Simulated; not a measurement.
# Sc on Nb(100): change of the work function, part 3 of 5

Aim: the work function of Nb(100) at several coverages of Sc (bridge site), and the dipole that each adsorbate carries.

Plane-wave DFT, PBEsol, built-in PAW.

So far, work function, upper face (eV): step 2 (the clean slab) 3.67; step 3 (21 atoms, coverage 0.25 ML, cell 2x2) 3.09.

## (4) The covered slab, k-mesh 5×5×1, coverage 0.5 ML

System of this step: Sc/Nb(100). The cell holds 22 atoms: 20 Nb and 2 Sc. Its edges and angles: a = 6.600 Å, b = 6.600 Å, c = 27.411 Å, α = 90.0°, β = 90.0°, γ = 90.0°. Vacuum lies along c.

Another coverage, to see how the dipoles act on each other as their distance changes.

input.yaml

```yaml
crystal:
  lattice:
    - [6.6, 0.0, 0.0]
    - [0.0, 6.6, 0.0]
    - [0.0, 0.0, 27.4105753592]
  atoms:
    - { symbol: Nb, position: [0.0, 0.0, 0.3283404264] }
    - { symbol: Nb, position: [0.25, 0.25, 0.3885361712] }
    - { symbol: Nb, position: [0.0, 0.0, 0.4469386529] }
    - { symbol: Nb, position: [0.25, 0.25, 0.5077812904] }
    - { symbol: Nb, position: [0.0, 0.0, 0.5587615431] }
    - { symbol: Nb, position: [0.0, 0.5, 0.3283404264] }
    - { symbol: Nb, position: [0.25, 0.75, 0.3885361712] }
    - { symbol: Nb, position: [0.0, 0.5, 0.4469386529] }
    - { symbol: Nb, position: [0.25, 0.75, 0.5077812904] }
    - { symbol: Nb, position: [0.0, 0.5, 0.5587615431] }
    - { symbol: Nb, position: [0.5, 0.0, 0.3283404264] }
    - { symbol: Nb, position: [0.75, 0.25, 0.3885361712] }
    - { symbol: Nb, position: [0.5, 0.0, 0.4469386529] }
    - { symbol: Nb, position: [0.75, 0.25, 0.5077812904] }
    - { symbol: Nb, position: [0.5, 0.0, 0.5587615431] }
    - { symbol: Nb, position: [0.5, 0.5, 0.3283404264] }
    - { symbol: Nb, position: [0.75, 0.75, 0.3885361712] }
    - { symbol: Nb, position: [0.5, 0.5, 0.4469386529] }
    - { symbol: Nb, position: [0.75, 0.75, 0.5077812904] }
    - { symbol: Nb, position: [0.5, 0.5, 0.5587615431] }
    - { symbol: Sc, position: [0.25, 0.0, 0.6716595736] }
    - { symbol: Sc, position: [0.75, 0.5, 0.6716595736] }
kpoints:
  mp_grid: { grid: [5, 5, 1] }
hamiltonian:
  xc: pbesol
scf:
  occupations: { method: fermi_dirac, width: 0.1 }
  convergence: { dr2_threshold: 1.0e-08 }
efield:
  axis: 3
  dipole_correction: true
  ramp_position: 0.97
  ramp_width: 0.06
relax:
  f_tol: 0.02
  max_steps: 60
  constraints: [{ sites: [0, 1, 5, 6, 10, 11, 15, 16] }]
output:
  bader: true
  dos: { projected: true, e_range: [-8, 4] }
  write_potential: true
  write_density: true
  volumetric_format: npy
```

The run is started by

```console
> dft run input.yaml --threads 4 --pin off --max-ram 12288MiB --backend cpu --events-out ev --progress --plain --runs-dir out
```

Numbers of over 12 decimals in the logs are rounded to 6 here.

The program printed:

```text
[...]
Crystal: 22 atoms, lattice volume = 1194.005 Å³
Basis set: ecut = 420 eV, 23283 PW (Γ), exchange–correlation on 90×90×384 points (8 copies of the dense FFT grid, shifted against one another)
Bands: 170, of which v1, the nominal top of the filled ones, is band 141 counted from 1 (140 counted from 0)
Symmetry: 8 space group operations
[...]
k-points: 9 of 25
[...]
SCF iter   1: F=—  HF=-94113.568581 eV  |F-HF|=—  |Δ(HF+E_count)|=         —  Δρ=9.43e-3  dr2=1.72e1  ethr=1.77e-3  p=0.260 e·Å  D=3.94e-2 V/Å  ΔV_dip=-1.08 eV  dr2_dipole=5.41e-1  V_vac-E_F(+/−)=3.05/4.13 eV  ⟨swp⟩=11.1  Hψ=7619  notcnv=0
[...]
SCF iter  11: F=-94113.127127 eV  HF=-94113.127127 eV  |F-HF|=8.00e-10  |Δ(HF+E_count)|=   1.37e-8  Δρ=3.15e-7  dr2=3.93e-9  ethr=3.55e-12  p=0.162 e·Å  D=2.46e-2 V/Å  ΔV_dip=-0.67 eV  dr2_dipole=3.70e-10  V_vac-E_F(+/−)=3.11/3.78 eV  ⟨swp⟩=11.7  Hψ=11024  notcnv=0
SCF 1 converged in 11 iterations: F = -94113.127127 eV  dr2 = 3.93e-9
[...]
relax step   1: F+E_penalty+E_count = -94113.12712685 eV  Δ(F+E_penalty+E_count) = +0.000e0 eV  max|allowed force component| = 1.547e0 eV/Å  Δτ_max = 0.0000 Å  (11 SCF iters, accepted)
[...]
SCF iter  11: F=-94113.894832 eV  HF=-94113.894832 eV  |F-HF|=1.00e-9  |Δ(HF+E_count)|=  3.20e-10  Δρ=1.73e-7  dr2=9.43e-10  ethr=1.00e-12  p=0.185 e·Å  D=2.81e-2 V/Å  ΔV_dip=-0.77 eV  dr2_dipole=3.90e-12  V_vac-E_F(+/−)=3.01/3.78 eV  ⟨swp⟩=12.3  Hψ=10329  notcnv=0
SCF 2 converged in 11 iterations: F = -94113.894832 eV  dr2 = 9.43e-10
relax step   2: F+E_penalty+E_count = -94113.89483161 eV  Δ(F+E_penalty+E_count) = -7.677e-1 eV  max|allowed force component| = 1.686e0 eV/Å  Δτ_max = 0.1970 Å  (11 SCF iters, accepted)
[...]
SCF iter  10: F=-94114.668773 eV  HF=-94114.668773 eV  |F-HF|=8.29e-10  |Δ(HF+E_count)|=   5.42e-8  Δρ=5.53e-7  dr2=8.03e-9  ethr=3.55e-12  p=0.206 e·Å  D=3.12e-2 V/Å  ΔV_dip=-0.86 eV  dr2_dipole=2.11e-10  V_vac-E_F(+/−)=2.92/3.78 eV  ⟨swp⟩=9.0  Hψ=11664  notcnv=0
SCF 3 converged in 10 iterations: F = -94114.668773 eV  dr2 = 8.03e-9
relax step   3: F+E_penalty+E_count = -94114.66877281 eV  Δ(F+E_penalty+E_count) = -7.739e-1 eV  max|allowed force component| = 1.613e0 eV/Å  Δτ_max = 0.1950 Å  (10 SCF iters, accepted)
[...]
relax step   4: F+E_penalty+E_count = -94115.29970666 eV  Δ(F+E_penalty+E_count) = -6.309e-1 eV  max|allowed force component| = 1.260e0 eV/Å  Δτ_max = 0.1957 Å  (10 SCF iters, accepted)
[...]
relax step   5: F+E_penalty+E_count = -94115.71928562 eV  Δ(F+E_penalty+E_count) = -4.196e-1 eV  max|allowed force component| = 7.560e-1 eV/Å  Δτ_max = 0.1949 Å  (10 SCF iters, accepted)
[...]
relax step   6: F+E_penalty+E_count = -94116.08149215 eV  Δ(F+E_penalty+E_count) = -3.622e-1 eV  max|allowed force component| = 4.957e-1 eV/Å  Δτ_max = 0.2000 Å  (10 SCF iters, accepted)
[...]
relax step   7: F+E_penalty+E_count = -94116.34236966 eV  Δ(F+E_penalty+E_count) = -2.609e-1 eV  max|allowed force component| = 1.263e-1 eV/Å  Δτ_max = 0.1950 Å  (11 SCF iters, accepted)
[...]
relax step   8: F+E_penalty+E_count = -94116.34335995 eV  Δ(F+E_penalty+E_count) = -9.903e-4 eV  max|allowed force component| = 2.838e-1 eV/Å  Δτ_max = 0.1272 Å  (10 SCF iters, accepted)
[...]
relax step   9: F+E_penalty+E_count = -94116.36912089 eV  Δ(F+E_penalty+E_count) = -2.576e-2 eV  max|allowed force component| = 2.117e-2 eV/Å  Δτ_max = 0.0442 Å  (9 SCF iters, accepted)
SCF iter   1: F=—  HF=-94116.369199 eV  |F-HF|=—  |Δ(HF+E_count)|=         —  Δρ=2.66e-4  dr2=2.54e-3  ethr=3.35e-5  p=0.240 e·Å  D=3.63e-2 V/Å  ΔV_dip=-1.00 eV  dr2_dipole=3.59e-4  V_vac-E_F(+/−)=2.79/3.79 eV  ⟨swp⟩=1.8  Hψ=1992  notcnv=0
[...]
SCF iter   8: F=-94116.369319 eV  HF=-94116.369319 eV  |F-HF|=6.55e-10  |Δ(HF+E_count)|=   9.95e-9  Δρ=1.56e-7  dr2=7.21e-10  ethr=3.55e-12  p=0.240 e·Å  D=3.63e-2 V/Å  ΔV_dip=-1.00 eV  dr2_dipole=1.44e-10  V_vac-E_F(+/−)=2.79/3.79 eV  ⟨swp⟩=9.1  Hψ=9458  notcnv=0
SCF 10 converged in 8 iterations: F = -94116.369319 eV  dr2 = 7.21e-10
relax step  10: F+E_penalty+E_count = -94116.36931901 eV  Δ(F+E_penalty+E_count) = -1.981e-4 eV  max|allowed force component| = 5.729e-3 eV/Å  Δτ_max = 0.0051 Å  (8 SCF iters, accepted)
[...]
SCF converged after 8 iterations
Free energy (F): -94116.369319 eV
[...]
Internal energy: -94115.423681 eV  (E = F + TS)
E sigma→0 (E₀):  -94115.896500 eV
Entropy (-TS):   -0.945638 eV (-42.984 meV/atom)
Fermi energy:    3.715781 eV
Dipole field:    D = 0.036342 V/Å  (p = 0.239800 e·Å, saw-weighted, corrected)
Work function:   Φ+ = 2.7944 eV   Φ− = 3.7906 eV
[...]
--- Forces (eV/Å), atoms counted from 1 ---
  atom   1  Nb     0.02077084    -0.00000000     1.48372008
  atom   2  Nb     0.00000000    -0.04035700    -1.48188318
  atom   3  Nb     0.00352652     0.00000000    -0.00093381
  atom   4  Nb    -0.00000000    -0.00571711     0.00572895
  atom   5  Nb     0.00193032     0.00000000    -0.00446640
  atom   6  Nb    -0.02077084    -0.00000000     1.48372008
  atom   7  Nb     0.00000000     0.04035700    -1.48188318
  atom   8  Nb    -0.00352652    -0.00000000    -0.00093381
  atom   9  Nb    -0.00000000     0.00571711     0.00572895
  atom  10  Nb    -0.00193032     0.00000000    -0.00446640
  atom  11  Nb    -0.02077084    -0.00000000     1.48372008
  atom  12  Nb     0.00000000     0.04035700    -1.48188318
  atom  13  Nb    -0.00352652    -0.00000000    -0.00093381
  atom  14  Nb    -0.00000000     0.00571711     0.00572895
  atom  15  Nb    -0.00193032     0.00000000    -0.00446640
  atom  16  Nb     0.02077084    -0.00000000     1.48372008
  atom  17  Nb     0.00000000    -0.04035700    -1.48188318
  atom  18  Nb     0.00352652     0.00000000    -0.00093381
  atom  19  Nb    -0.00000000    -0.00571711     0.00572895
  atom  20  Nb     0.00193032     0.00000000    -0.00446640
  atom  21  Sc     0.00000000     0.00000000    -0.00434578
  atom  22  Sc     0.00000000     0.00000000    -0.00434578
  max |Σ_I F_I| component: 2.90e-5 eV/Å
--- Band table (eV; the first three rows and the last of 9) ---
  k-point 0: bands = [... 137 lower, 3.8249, 3.9124, 3.9192, 3.9833, 3.9965, 4.0458, 4.0552, 4.1157, ... 25 higher]
  k-point 1: bands = [... 137 lower, 3.6399, 3.6420, 3.7864, 3.8459, 3.9463, 4.0569, 4.1152, 4.1187, ... 25 higher]
  k-point 2: bands = [... 137 lower, 3.5013, 3.5975, 3.6799, 3.7322, 3.7329, 3.8592, 3.9331, 4.1266, ... 25 higher]
  k-point 8: bands = [... 137 lower, 3.0301, 3.0529, 3.1741, 3.3725, 3.5205, 3.6408, 3.6716, 3.8158, ... 25 higher]
--- Relaxed structure (10 steps of the walk, 10 accepted, 0 SCFs on fresh bases) ---
  F+E_penalty+E_count = -94116.36931901 eV   max|allowed force component| = 5.729e-3 eV/Å
  atoms:
    - { symbol: Nb, position: [0.0, 0.0, 0.328340] }
    - { symbol: Nb, position: [0.250000, 0.250000, 0.3885361712] }
    - { symbol: Nb, position: [-0.00164319, 0, 0.446406] }
    - { symbol: Nb, position: [0.250000, 0.243539, 0.507361] }
    - { symbol: Nb, position: [-0.032502, 0, 0.560957] }
    - { symbol: Nb, position: [0.0, 0.500000, 0.328340] }
    - { symbol: Nb, position: [0.250000, 0.75, 0.3885361712] }
    - { symbol: Nb, position: [0.00164319, 0.500000, 0.446406] }
    - { symbol: Nb, position: [0.250000, 0.756461, 0.507361] }
    - { symbol: Nb, position: [0.032502, 0.500000, 0.560957] }
    - { symbol: Nb, position: [0.500000, 0.0, 0.328340] }
    - { symbol: Nb, position: [0.75, 0.250000, 0.3885361712] }
    - { symbol: Nb, position: [0.501643, 0, 0.446406] }
    - { symbol: Nb, position: [0.75, 0.256461, 0.507361] }
    - { symbol: Nb, position: [0.532502, 0, 0.560957] }
    - { symbol: Nb, position: [0.500000, 0.500000, 0.328340] }
    - { symbol: Nb, position: [0.75, 0.75, 0.3885361712] }
    - { symbol: Nb, position: [0.498357, 0.500000, 0.446406] }
    - { symbol: Nb, position: [0.75, 0.743539, 0.507361] }
    - { symbol: Nb, position: [0.467498, 0.500000, 0.560957] }
    - { symbol: Sc, position: [0.250000, 0, 0.625726] }
    - { symbol: Sc, position: [0.75, 0.500000, 0.625726] }
--- Bader charges: 22 sites ---
  site symbol  charge [e]  shift [e]
     0     Nb     -0.0750     0.0000
     1     Nb      0.0283     0.0000
     2     Nb      0.0919     0.0000
     3     Nb      0.0333     0.0000
     4     Nb     -0.4348     0.0000
     5     Nb     -0.0750     0.0000
     6     Nb      0.0283     0.0000
     7     Nb      0.0919     0.0000
     8     Nb      0.0333     0.0000
     9     Nb     -0.4348     0.0000
    10     Nb     -0.0750     0.0000
    11     Nb      0.0283     0.0000
    12     Nb      0.0919     0.0000
    13     Nb      0.0333     0.0000
    14     Nb     -0.4348     0.0000
    15     Nb     -0.0750     0.0000
    16     Nb      0.0283     0.0000
    17     Nb      0.0919     0.0000
    18     Nb      0.0333     0.0000
    19     Nb     -0.4348     0.0000
    20     Sc      0.7125     0.0000
    21     Sc      0.7126     0.0000
  estimated error of the sums over rays = 6.2e-4 e
```

Run time: 18 min. Hardware: 4 threads of Intel Xeon Platinum 8259CL at 2.50GHz (Skylake/Cascade Lake), shared host; peak memory 4.8 GiB; 66 min of CPU time.

Step by step:

```csv
step,energy less that of the first step (eV),largest force component (eV/Å)
1,0.0000,1.5471
2,-0.7677,1.6856
3,-1.5416,1.6130
4,-2.1726,1.2600
5,-2.5922,0.7560
6,-2.9544,0.4957
7,-3.2152,0.1263
8,-3.2162,0.2838
9,-3.2420,0.0212
10,-3.2422,0.0057
```

Forces are held to the 8 operations that the run works with; a distortion that breaks them can't arise in this run.

The atoms that moved most (Å):

```csv
atom,dx,dy,dz,length
Sc21,0.000,0.000,-1.259,1.259
Sc22,0.000,0.000,-1.259,1.259
Nb15,0.215,0.000,0.060,0.223
Nb5,-0.215,0.000,0.060,0.223
Nb10,0.215,0.000,0.060,0.223
Nb20,-0.215,0.000,0.060,0.223
Nb9,0.000,0.043,-0.012,0.044
Nb14,0.000,0.043,-0.012,0.044
```

The relaxed structure:

```
Nb Sc
1.0
     6.60000    0.00000    0.00000
     0.00000    6.60000    0.00000
     0.00000    0.00000   27.41058
Nb Sc
20 2
Direct
  0.00000 0.00000 0.32834
  0.25000 0.25000 0.38854
  0.99836 0.00000 0.44641
  0.25000 0.24354 0.50736
  0.96750 0.00000 0.56096
  0.00000 0.50000 0.32834
  0.25000 0.75000 0.38854
  0.00164 0.50000 0.44641
  0.25000 0.75646 0.50736
  0.03250 0.50000 0.56096
  0.50000 0.00000 0.32834
  0.75000 0.25000 0.38854
  0.50164 0.00000 0.44641
  0.75000 0.25646 0.50736
  0.53250 0.00000 0.56096
  0.50000 0.50000 0.32834
  0.75000 0.75000 0.38854
  0.49836 0.50000 0.44641
  0.75000 0.74354 0.50736
  0.46750 0.50000 0.56096
  0.25000 0.00000 0.62573
  0.75000 0.50000 0.62573
```

Numbers from this step:

* energy at zero smearing: -94115.8965 eV
* work function, upper face: 2.794 eV
* work function, lower face: 3.791 eV
* dipole along the normal: 0.2398 e·Å
* step between the vacuum levels: -0.9961 eV

The density of states has structure finer than the step of the table below, so its rows give means over 0.2 eV, whole bins alone (the curve runs from -8 to 1.62 eV). Peaks (eV: height): -2.95: 45.6, -2.20: 67.4, -1.62: 57.3, -1.41: 45.3, -1.14: 46.4, 0.27: 47.5, 0.51: 44.5.

Density of states against energy, zero at the Fermi level; means over each step:

```csv
energy (eV),density of states (states/eV a cell)
-5.8,0
-5.6,0.291
-5.4,1.43
-5.2,1.28
-5.0,1.47
-4.8,2.82
-4.6,1.24
-4.4,1.33
-4.2,5.08
-4.0,3.90
-3.8,7.12
-3.6,15.0
-3.4,19.2
-3.2,21.9
-3.0,31.3
-2.8,28.1
-2.6,18.8
-2.4,24.8
-2.2,28.6
-2.0,21.5
-1.8,27.0
-1.6,38.0
-1.4,34.8
-1.2,36.0
-1.0,27.0
-0.8,26.4
-0.6,35.5
-0.4,29.3
-0.2,24.4
0.0,26.0
0.2,32.2
0.4,36.5
0.6,32.6
0.8,20.8
1.0,20.0
1.2,22.5
1.4,25.8
```

Projected DOS per atom over height of the atomic layer and energy from the Fermi level. Layers: Nb4 Nb4 Nb4 Nb4 Nb4 Sc2 from below.

Ten even steps from '_' (0.00 states/eV) to '@' (3.47 states/eV), each cell a mean:
```
--..::..--@@
--......::**
%%::..::--%%
++::::::==++
++::----==--
==----::==::
++====--++::
--==--====::
--==::----..
--------::__
::======--..
..::----::__
__......____
____________
____________
____________
____________
____________
____________
____________
____________
____________
```
Columns: height of the atomic layer (Å) from 9 to 17.2 (not evenly spaced); rows upwards: energy from the Fermi level (eV) from -7.96 to 1.54.

The relaxation took 10 steps and lowered the energy by 3.2 eV; the largest force on the free atoms ends at 0.0057 eV/Å.

The covered face has 2.79 eV, -0.88 eV against the clean one; the bare back face has moved by -0.02 eV, a measure of how thin the slab is.

## (5) The covered slab, k-mesh 9×9×1, coverage 1 ML

System of this step: Sc/Nb(100). The cell holds 6 atoms: 5 Nb and 1 Sc. Cell: a = 3.300 Å, b = 3.300 Å, c = 27.411 Å, α = 90.0°, β = 90.0°, γ = 90.0°. Vacuum lies along c.

Another coverage, to see how the dipoles act on each other as their distance changes.

input.yaml, the sections that differ from step 4:

```yaml
crystal:
  lattice:
    - [3.3, 0.0, 0.0]
    - [0.0, 3.3, 0.0]
    - [0.0, 0.0, 27.4105753592]
  atoms:
    - { symbol: Nb, position: [0.0, 0.0, 0.3283404264] }
    - { symbol: Nb, position: [0.5, 0.5, 0.3885361712] }
    - { symbol: Nb, position: [0.0, 0.0, 0.4469386529] }
    - { symbol: Nb, position: [0.5, 0.5, 0.5077812904] }
    - { symbol: Nb, position: [0.0, 0.0, 0.5587615431] }
    - { symbol: Sc, position: [0.5, 0.0, 0.6716595736] }
kpoints:
  mp_grid: { grid: [9, 9, 1] }
relax:
  f_tol: 0.02
  max_steps: 60
  constraints: [{ sites: [0, 1] }]
output:
  bader: true
  write_potential: true
  write_density: true
  volumetric_format: npy
# hamiltonian, scf, efield: as in step 4
```

The program printed:

```text
[...]
Crystal: 6 atoms, lattice volume = 298.501 Å³
Basis set: ecut = 420 eV, 5891 PW (Γ), exchange–correlation on 48×48×384 points (8 copies of the dense FFT grid, shifted against one another)
Bands: 46, of which v1, the nominal top of the filled ones, is band 38 counted from 1 (37 counted from 0)
Symmetry: 4 space group operations
[...]
- { symbol: Nb, position: [0.0, 0.0, 0.559218] }
    - { symbol: Sc, position: [0.500000, 0.0, 0.638373] }
--- Bader charges: 6 sites ---
  site symbol  charge [e]  shift [e]
     0     Nb     -0.0699     0.0000
     1     Nb      0.0288     0.0000
     2     Nb      0.1039     0.0000
     3     Nb      0.0171     0.0000
     4     Nb     -0.5323     0.0002
     5     Sc      0.4523     0.0002
  estimated error of the sums over rays = 8.2e-4 e
[key lines of the parts left out:]
SCF converged after 7 iterations
Free energy (F): -24584.852624 eV
Fermi energy:    3.977142 eV
Dipole field:    D = 0.004278 V/Å  (p = 0.007056 e·Å, saw-weighted, corrected)
Work function:   Φ+ = 3.6630 eV   Φ− = 3.7803 eV
```

Elapsed: 2.1 min, on 4 threads; peak memory 0.82 GiB; 7.9 min of CPU time.

Step by step:

```csv
step,energy less that of the first step (eV),largest force component (eV/Å)
1,0.0000,1.0196
2,-0.2652,0.9617
3,-0.4732,0.8249
4,-0.6037,0.4290
5,-0.6819,0.2549
6,-0.6978,0.0270
7,-0.6979,0.0046
```

The run keeps the 4 symmetry operations that it works with, so distortions that break them were not tested.

The atoms that moved most (Å):

```csv
atom,dx,dy,dz,length
Sc6,0.000,0.000,-0.912,0.912
Nb4,0.000,0.000,-0.026,0.026
Nb5,0.000,0.000,0.013,0.013
Nb3,0.000,0.000,-0.011,0.011
```

The relaxed structure:

```xyz
6
Lattice="3.3000 0.0000 0.0000 0.0000 3.3000 0.0000 0.0000 0.0000 27.4106" Properties=species:S:1:pos:R:3
Nb    0.0000    0.0000    9.0000
Nb    1.6500    1.6500   10.6500
Nb    0.0000    0.0000   12.2398
Nb    1.6500    1.6500   13.8928
Nb    0.0000    0.0000   15.3285
Sc    1.6500    0.0000   17.4982
```

Running mean over 1.65 Å of the planar mean; the ramp of the sawtooth is left out. The electron's electrostatic potential energy less the Fermi level by z:

```csv
z (Å),electron's electrostatic potential energy less the Fermi level (eV)
3.5,3.78
4.0,3.78
4.5,3.78
5.0,3.77
5.5,3.74
6.0,3.67
6.5,3.47
7.0,2.92
7.5,1.28
8.0,-2.76
8.5,-7.80
9.0,-10.6
9.5,-11.0
10.0,-11.0
10.5,-11.0
11.0,-11.4
11.5,-11.6
12.0,-11.4
12.5,-11.1
13.0,-11.0
13.5,-11.2
14.0,-12.1
14.5,-13.1
15.0,-12.4
15.5,-10.1
16.0,-6.80
16.5,-4.73
17.0,-5.92
17.5,-7.14
18.0,-5.71
18.5,-1.90
19.0,1.27
19.5,2.71
20.0,3.30
20.5,3.53
21.0,3.62
21.5,3.65
22.0,3.66
22.5,3.66
23.0,3.66
23.5,3.66
24.0,3.66
```

The relaxation took 7 steps and lowered the energy by 0.70 eV; the largest force on the free atoms ends at 0.0046 eV/Å.

The covered face has 3.66 eV, -0.01 eV against the clean one; the bare back face has moved by -0.03 eV, a measure of how thin the slab is.

## (6) Work function against coverage

This step: plane-wave DFT, PBEsol, built-in PAW; work function against coverage.

The runs are now put side by side.

Numbers from this step:

| Property | Result |
| --- | --- |
| work function of the clean face | 3.674 eV |
| largest change of the work function | -0.8798 eV |

The work function of the covered face by coverage:

```csv
coverage (adsorbates/nm²),work function of the covered face (eV)
0.00,3.67
2.30,3.09
4.59,2.79
9.18,3.66
```

The dipole per adsorbate comes from the change of the cell's dipole. Coverage, by row:

```csv
coverage (1/nm²),coverage (ML),work function (eV),change (eV),"dipole per adsorbate, positive end outwards (debye)",mean height of the added atoms over the highest substrate atom (Å)
2.296,0.25,3.085,-0.5888,0.672,1.655
4.591,0.5,2.794,-0.8798,0.496,1.775
9.183,1,3.663,-0.01119,-0.006,2.17
```

(Part 3 of 5 ends here.)

[Logs are printed without paths, hosts, clocks, repeated set-up lines and the standing remarks that a program may print on its own settings, such as how far it seeks lower states.]

[Hosts, paths, dates, database ids (printed as entryN), source tags and the programs' standing remarks are cut or masked in the printed files.]

[Maps of the electrostatic potential energy from the program leave out the sawtooth potential of an applied field or a dipole correction, so their vacuum need not be flat; planar profiles and work functions include it.]

[The density of states shown here was stored with 400 of the rows of the run's finer table, so its peaks can read low, often by over a quarter, or be missed, and its means over a window can be off by a tenth or more.]
